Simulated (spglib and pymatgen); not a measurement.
```cif
data_Br24Cs12In4
_chemical_formula_sum 'Cs12 In4 Br24'
_space_group_name_H-M_alt 'Fm-3m'
_space_group_IT_number 225
_space_group_name_Hall '-F 4 2 3'
_cell_length_a 12.08714
_cell_length_b 12.08714
_cell_length_c 12.08714
_cell_angle_alpha 90.000
_cell_angle_beta 90.000
_cell_angle_gamma 90.000
loop_
_atom_site_label
_atom_site_type_symbol
_atom_site_symmetry_multiplicity
_atom_site_Wyckoff_symbol
_atom_site_fract_x
_atom_site_fract_y
_atom_site_fract_z
_atom_site_occupancy
Cs1 Cs 8 c 0.25000 0.25000 0.25000 1
Cs2 Cs 4 b 0.50000 0.50000 0.50000 1
In1 In 4 a 0.00000 0.00000 0.00000 1
Br1 Br 24 e 0.00000 0.00000 0.22193 1
```

Task: Treat the ions as point charges Cs +1, In +3, Br -1: what are the Madelung potentials and the lattice sum per formula unit?

Result: Ewald energy -68.52 eV per Cs3InBr6 (-6611 kJ/mol). Potentials: Cs (8c) -6.37 V, Cs (4b) -8.44 V, In (4a) -21.83 V, Br (24e) 8.40 V (zero of potential: the cell average). This is the point-charge term alone, without repulsion, polarisation or covalency.

Coordinates from mp-1112651 of the Materials Project (computed, not measured). By spglib and pymatgen, symprec 0.01 Å.
